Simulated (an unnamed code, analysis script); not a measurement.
# NaFeAs: which texture of moments is lowest, part 3 of 3

Do the moments of NaFeAs prefer to cant? Several patterns are started on spinors.

unnamed code; PBE, PAW set soft_1.

So far, largest spin moment in the atom's sphere (μB): step 2 (two spin channels first) 2.26; step 4 (start: ferro) 2.28; step 5 (start: collinear +-+-) 2.35; step 6 (start: 90 degrees in a plane) 2.35; step 7 (start: tetrahedral) 2.21.

## 8. Start: random 2

Level of this step: unnamed-code DFT on spinors from a typed pattern of moment directions; PBE, PAW set soft_1; PAW set soft_1 (unnamed code).

Random directions favour no pattern, so the moments can find one that was not thought of.

The input, input.yaml:

```yaml
crystal:
  lattice:
    - [-3.87676772, -3.87676772, 0.0]
    - [3.87676772, -3.87676772, 0.0]
    - [0.0, 0.0, 7.32216623]
  atoms:
    - { symbol: Na, position: [0.25, 0.25, 0.3571843] }
    - { symbol: Na, position: [0.75, 0.75, 0.3571843] }
    - { symbol: Na, position: [0.25, 0.75, 0.6428157] }
    - { symbol: Na, position: [0.75, 0.25, 0.6428157] }
    - { symbol: Fe, position: [0.5, 0.5, 0.0], spin: 2.28, spin_axis: [0.463532, -0.065763, 0.883636] }
    - { symbol: Fe, position: [0.0, 0.0, 0.0], spin: 2.28, spin_axis: [0.077458, 0.457178, -0.885996] }
    - { symbol: Fe, position: [0.0, 0.5, 0.0], spin: 2.28, spin_axis: [0.350921, 0.498916, 0.792425] }
    - { symbol: Fe, position: [0.5, 0.0, 0.0], spin: 2.28, spin_axis: [0.351027, 0.47461, -0.807171] }
    - { symbol: As, position: [0.25, 0.75, 0.21371917] }
    - { symbol: As, position: [0.75, 0.25, 0.21371917] }
    - { symbol: As, position: [0.25, 0.25, 0.78628083] }
    - { symbol: As, position: [0.75, 0.75, 0.78628083] }
kpoints:
  mp_grid: { grid: [7, 7, 6] }
hamiltonian:
  xc: pbe
  pseudopotentials: { kind: paw, paw: { folder: soft_1 } }
scf:
  occupations: { method: fermi_dirac, width: 0.05 }
  max_iter: 120
  convergence: { dr2_threshold: 1.0e-08 }
  lower_state_search: "off"
basis:
  ecutwfc: 420.0
magnetization:
  noncollinear: true
```

On the command line:

```bash
$ dft run input.yaml --threads 2 --pin off --max-ram 5632MiB --backend cpu --events-out ev --progress --plain --runs-dir out
```

Numbers of over 12 decimals in the logs are rounded to 6 here.

The log of the run:

```text
[...]
Crystal: 12 atoms, lattice volume = 220.094 Å³
Basis set: ecut = 420 eV, 4261 PW (Γ)
Bands: 192, of which v1, the nominal top of the filled ones, is band 160 counted from 1 (159 counted from 0)
Symmetry: 4 space group operations
[...]
k-points: 82 of 294
[...]
Starting moments: Σ|m| = 9.12 μB on 4 of 12 sites
[...]
site 9: m = (+0.0000, +0.0000, -0.0000) μB, |m| = 0.0000 μB  (R = 1.03 Å)
  site 10: m = (+0.0000, +0.0000, -0.0000) μB, |m| = 0.0000 μB  (R = 1.03 Å)
  site 11: m = (+0.0000, +0.0000, -0.0000) μB, |m| = 0.0000 μB  (R = 1.03 Å)
Free energy (F): -43295.503795 eV
[...]
Internal energy: -43295.455041 eV  (E = F + TS)
E sigma→0 (E₀):  -43295.479418 eV
Entropy (-TS):   -0.048754 eV (-4.063 meV/atom)
Fermi energy:    9.344914 eV
[...]
[key lines of the parts left out:]
SCF converged after 52 iterations
Magnetization: |M| = 0.0063 μB,  M = (-0.0042, -0.0047, -0.0001) μB
```

Wall time 38 min (2 threads of Arm Neoverse V1, shared host); peak memory 4.8 GiB.

It ends antiferromagnetic; the largest site carries 2.35 μB.

## 9. Start: collinear ++--

input.yaml, the sections that differ from step 8:

```yaml
crystal:
  lattice:
    - [-3.87676772, -3.87676772, 0.0]
    - [3.87676772, -3.87676772, 0.0]
    - [0.0, 0.0, 7.32216623]
  atoms:
    - { symbol: Na, position: [0.25, 0.25, 0.3571843] }
    - { symbol: Na, position: [0.75, 0.75, 0.3571843] }
    - { symbol: Na, position: [0.25, 0.75, 0.6428157] }
    - { symbol: Na, position: [0.75, 0.25, 0.6428157] }
    - { symbol: Fe, position: [0.5, 0.5, 0.0], spin: 2.28, spin_axis: [0.0, 0.0, 1.0] }
    - { symbol: Fe, position: [0.0, 0.0, 0.0], spin: 2.28, spin_axis: [0.0, 0.0, 1.0] }
    - { symbol: Fe, position: [0.0, 0.5, 0.0], spin: 2.28, spin_axis: [0.0, 0.0, -1.0] }
    - { symbol: Fe, position: [0.5, 0.0, 0.0], spin: 2.28, spin_axis: [0.0, 0.0, -1.0] }
    - { symbol: As, position: [0.25, 0.75, 0.21371917] }
    - { symbol: As, position: [0.75, 0.25, 0.21371917] }
    - { symbol: As, position: [0.25, 0.25, 0.78628083] }
    - { symbol: As, position: [0.75, 0.75, 0.78628083] }
# kpoints, hamiltonian, scf, basis, magnetization: as in step 8
```

The log of the run:

```text
[...]
Crystal: 12 atoms, lattice volume = 220.094 Å³
Basis set: ecut = 420 eV, 4261 PW (Γ)
Bands: 192, of which v1, the nominal top of the filled ones, is band 160 counted from 1 (159 counted from 0)
Symmetry: 32 space group operations + 32 with time reversal
[...]
k-points: 40 of 294
[...]
Starting moments: Σ|m| = 9.12 μB on 4 of 12 sites
[...]
site 9: m = (+0.0000, +0.0000, -0.0000) μB, |m| = 0.0000 μB  (R = 1.03 Å)
  site 10: m = (+0.0000, +0.0000, +0.0000) μB, |m| = 0.0000 μB  (R = 1.03 Å)
  site 11: m = (+0.0000, +0.0000, +0.0000) μB, |m| = 0.0000 μB  (R = 1.03 Å)
Free energy (F): -43295.304283 eV
[...]
Internal energy: -43295.231536 eV  (E = F + TS)
E sigma→0 (E₀):  -43295.267909 eV
Entropy (-TS):   -0.072747 eV (-6.062 meV/atom)
Fermi energy:    9.410829 eV
[...]
[key lines of the parts left out:]
SCF converged after 19 iterations
Magnetization: |M| = 0.0000 μB,  M = (+0.0000, +0.0000, +0.0000) μB
```

Run time: 6.4 min. Hardware: 2 threads; peak memory 2.9 GiB; 13 min of CPU time.

It ends antiferromagnetic; the largest site carries 2.23 μB.

Between step 5 and this run (other starting moments and pattern collinear ++--) the value for the largest spin moment in the atom's sphere moves from 2.35 μB to 2.23 μB (-5 %).

## 10. A run with settings changed

A test of how the program answers to a changed input.

input.yaml, as its differences from that of step 9:

```diff
@@ -25,3 +25,3 @@
   occupations: { method: fermi_dirac, width: 0.05 }
-  max_iter: 120
+  max_iter: 60
   convergence: { dr2_threshold: 1.0e-08 }
@@ -32 +32,2 @@
   noncollinear: true
+  spin_locking: { lambda: 2.0 }
```

On the command line:

```bash
$ dft run input.yaml --threads 4 --pin off --max-ram 11264MiB --backend cpu --events-out ev --progress --plain --runs-dir out
```

The log of the run:

```text
Error: inconsistent input (magnetization.spin_locking): present but nothing to lock — set lock_magnetization (soft|hard), lock_spins: true, or lock_directions: true
```

Wall time 0.03 s (4 threads); peak memory 0.032 GiB.

The run ended with an error.

The program's message: “Error: inconsistent input (magnetization.spin_locking): present but nothing to lock — set lock_magnetization (soft|hard), lock_spins: true, or lock_directions: true”

The change that led to it: magnetization = {"spin_locking": {"lambda": 2.0}}.

## 11. Side runs that gave no result

| changed | outcome |
| --- | --- |
| scf.max_iter | refused or stopped by the program |

## 12. The textures side by side

The last two columns average e·e over the pairs of the two nearest shells of magnetic atoms: 1 is parallel, −1 opposed.

The states reached:

| start | final state | energy (meV/magnetic atom) | net moment (μB/cell) | mean moment (μB) | least moment (μB) | typed angles to the first (deg) | final angles to the first (deg) | triple product of the first three | mean cosine, nearest magnetic neighbours | second shell |
| --- | --- | --- | --- | --- | --- | --- | --- | --- | --- | --- |
| ferro | ferromagnetic | 89.47 | 9.141 | 2.283 | 2.283 | 0 0 0 | 0 0 0 | 0 | 1 | 1 |
| collinear +-+- | antiferromagnetic | 0 | 0 | 2.355 | 2.355 | 180 0 180 | 180 0 180 | 0 | 0 | -1 |
| 90 degrees in a plane | antiferromagnetic | 0 | 0 | 2.355 | 2.355 | 90 180 90 | 180 180 0 | 0 | 0 | -1 |
| tetrahedral | non-coplanar compensated | 37.4 | 0 | 2.205 | 2.205 | 109 109 109 | 132 99 99 | 0.6772 | -0.16 | -0.67 |
| random 2 | antiferromagnetic | 0 | 0.0063 | 2.355 | 2.355 | 141 34 126 | 180 0 180 | 0 | 0 | -1 |
| collinear ++-- | antiferromagnetic | 49.88 | 0 | 2.231 | 2.231 | 0 180 180 | 0 180 180 | 0 | -1 | 1 |

## 13. Results

| Quantity | Value |
| --- | --- |
| lowest state found | antiferromagnetic |
| mean cosine between nearest magnetic neighbours there | 0.0 |
| net moment of the lowest state | 0 μB a cell |
| mean moment in the lowest state | 2.35 μB |

The lowest state found is antiferromagnetic, reached from the start «collinear +-+-», 37.4 meV a magnetic atom under the next one (non-coplanar compensated). 3 of the 6 converged starts end within 0.1 meV of the lowest. 3 starts left the typed angles, so their energies belong to the state reached. Without spin–orbit coupling only the angles between moments count. Only the listed patterns were tried. The 6 spinor runs took 1.6 h of wall time, added up. Energies are free energies at a smearing of 0.05 eV, and with partly filled levels differences shift, at times strongly, as the smearing goes to zero. In doubt: the program's search for lower states was switched off, so a lower magnetic state than those reached may exist.

[Logs and program files are shortened in this print: banners, set-up blocks, solver, clock and traceback lines can be left out without a mark of their own.]

[Logs are printed without paths, hosts, clocks, repeated set-up lines and the standing remarks that a program may print on its own settings, such as how far it seeks lower states.]

[Hosts, paths, dates, database ids (printed as entryN), source tags and the programs' standing remarks are cut or masked in the printed files.]
